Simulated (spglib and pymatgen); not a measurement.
# Er$_{5}$BiAu$_{2}$ in I4/mcm

Space group I4/mcm (No. 140); a = 8.0241 Å, b = 8.0241 Å, c = 12.9505 Å, α = 90.00°, β = 90.00°, γ = 90.00°

```tsv
atom	site	symmetry	x	y	z
Er	4c	4/m..	0.0000	0.0000	0.0000
Er	16l	..m	0.3462	0.1538	0.1394
Bi	4a	422	0.0000	0.0000	0.2500
Au	8h	m.2m	0.1385	0.3615	0.0000
```

In the conventional cell, repeated periodically, the Au atom at (0.1385, 0.3615, 0.0000) of the first cell is removed; no atom relaxes.

Q: Which space group has the crystal after this change?

A: Orthorhombic, point group mm2 (order 4, from 16), Pearson symbol oS62. Geometry alone; nothing is said of energy. Sites in one of the equivalent settings:

Space group Amm2 (No. 38); a = 12.9505 Å, b = c = 11.3478 Å, α = β = γ = 90.00°

| atom | site | symmetry | x | y | z |
|---|---|---|---|---|---|
| Er | 4d | m.. | 0.0000 | 0.2500 | 0.2500 |
| Er | 8f | 1 | 0.3606 | 0.1538 | 0.0000 |
| Er | 8f | 1 | 0.1394 | 0.3462 | 0.0000 |
| Er | 4c | .m. | 0.3606 | 0.0000 | 0.3462 |
| Er | 4c | .m. | 0.1394 | 0.0000 | 0.1538 |
| Er | 4c | .m. | 0.3606 | 0.0000 | 0.6538 |
| Er | 4c | .m. | 0.1394 | 0.0000 | 0.8462 |
| Bi | 8f | 1 | 0.2500 | 0.2500 | 0.2500 |
| Au | 4d | m.. | 0.0000 | 0.1385 | 0.0000 |
| Au | 2a | mm2 | 0.0000 | 0.0000 | 0.3615 |
| Er | 4e | m.. | 0.5000 | 0.2500 | 0.2500 |
| Au | 4e | m.. | 0.5000 | 0.1385 | 0.5000 |
| Au | 2b | mm2 | 0.5000 | 0.5000 | 0.3615 |
| Au | 2b | mm2 | 0.5000 | 0.5000 | 0.6385 |

The structure is the DFT-relaxed one (GGA, GGA+U or r2SCAN) of Materials Project entry mp-1181438. By spglib and pymatgen, symprec 0.01 Å.
